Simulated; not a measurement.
Input for the program: R-r2SCAN/def2-TZVPPD on CH5N (SMILES CN) with ghost functions, monomers drawn apart or pushed together. Files ending in .json are basis or fitting sets from the Basis Set Exchange.

Input for the program:
```yaml
crystal:
  periodic: [false, false, false]
  atoms:
    - {symbol: C, position_ang: [-0.05037568, 0.47645954, 6.40920486]}
    - {symbol: N, position_ang: [-1.09340059, -0.23378675, 5.67061793]}
    - {symbol: H, position_ang: [-0.25421888, 1.54792106, 6.37636772]}
    - {symbol: H, position_ang: [0.90864388, 0.31269473, 5.91565384]}
    - {symbol: H, position_ang: [0.05327734, 0.18293968, 7.46187039]}
    - {symbol: H, position_ang: [-2.00304448, -0.08283918, 6.08948002]}
    - {symbol: H, position_ang: [-0.92220052, -1.23186770, 5.67522453]}
basis:
  gaussian:
    orbitals: def2-TZVPPD.json
    ghost_atoms:
      - {symbol: P, position_ang: [0.46594551, 0.04365740, 0.27277868]}
      - {symbol: H, position_ang: [-0.91299656, -0.17786420, 0.04703870]}
      - {symbol: H, position_ang: [0.27891619, 1.35649639, 0.76593879]}
      - {symbol: H, position_ang: [0.70849760, 0.48006517, -1.06108161]}
hamiltonian:
  xc: {name: r2SCAN}
scf: {lower_state_search: off}
```

Program output:

```
WARN dft: RAYON_NUM_THREADS=1 ignored (pool sized by the plan → 1); use --threads N
Functional definition: r2SCAN
these checks for a lower state are left out or cut short: stability, starts, cluster_reference, orbital_swaps, neighbouring_geometries, increment
integrals: 0.13 GiB planned
1115 factors; their error is unknown
mean field: 1.06 GiB planned
mean field evaluation 1: about -2599.4855 eV, gradient 6.3e1 eV
mean field evaluation 2: about -2585.9547 eV, gradient 9.6e1 eV
mean field evaluation 4: about -2607.7897 eV, gradient 6.0e0 eV
mean field evaluation 8: about -2607.8673 eV, gradient 2.4e-2 eV
mean field evaluation 16: about -2607.8452 eV, gradient 2.5e-5 eV
mean field -2607.84515899 eV, -95.8365419321 hartree, gradient 5.6e-6 eV, S^2 0.000000; 0 other end points of the search recorded, 0 dependent functions left out
reference -2607.84517070 eV, -95.8365423623 hartree; 9, 9 occupied and 249, 249 virtual orbitals, 1115 factors
Total energy: -2607.84517070 eV, -95.8365423623 hartree
Checks for a lower state left out: stability, starts, cluster_reference, orbital_swaps, neighbouring_geometries, increment
```

The calculation finished and met its thresholds.

Cost: roughly 2.2 core-seconds.
